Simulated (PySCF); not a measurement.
Gas-phase reaction: AlF3 ⇌ Al + 3 F

Energies from PySCF (xtb for GFN2), thermal terms from the rigid-rotor harmonic-oscillator model, ideal gas at 1 bar. Table values come from the NASA 1993 polynomials. † marks an energy on the PBE0/def2-TZVP geometry and frequencies; other levels use their own. CCSD(T) freezes the core. 6-31G* has spherical d functions here. Open shells (unrestricted): Al (multiplicity 2, electronic degeneracy 6), F (multiplicity 2, electronic degeneracy 6); the rest are closed-shell singlets. GFN2 has no spin-polarisation term. Spin-orbit splitting is ignored; it lowers the true energy and changes the entropy of Al, F. B3LYP is the form with VWN-RPA correlation. CCSD(T) isn't extrapolated to the basis-set limit; its ΔH°(298 K) is 1644.9 kJ in def2-SVP and 1727.0 kJ in def2-TZVPP. The harmonic model lacks anharmonicity and excited electronic states, which grow with temperature; levels with a mode under 35 cm⁻¹ are left out. The table's entry may be an old estimate for AlF3 (not checked at source).

ΔH° and ΔS° at 298 K: table 1777 kJ, 364 J/K; B3LYP/6-31G* 1705 kJ, 369 J/K; CCSD(T)/def2-TZVPP† 1727 kJ, 369 J/K; GFN2-xTB 1931 kJ, 365 J/K.

Question: With the heat capacities included, give log10 K at 500, 800, 1200, 2000, 2500 K for each.

Answer: 
```tsv
T (K)	table	B3LYP/6-31G*	CCSD(T)/def2-TZVPP†	GFN2-xTB
500	-166.5	-158.7	-161.0	-182.6
800	-96.7	-91.8	-93.2	-106.8
1200	-57.8	-54.5	-55.5	-64.7
2000	-26.7	-24.7	-25.3	-30.9
2500	-17.3	-15.8	-16.3	-20.8
```
Ten kJ in ΔG° is worth 1.04 decades in K at 500 K and 0.21 at 2500 K. Holding ΔH° and ΔS° at their 298 K values would give -18.1 (table), -16.3 (B3LYP/6-31G*), -16.8 (CCSD(T)/def2-TZVPP†) at 2500 K.
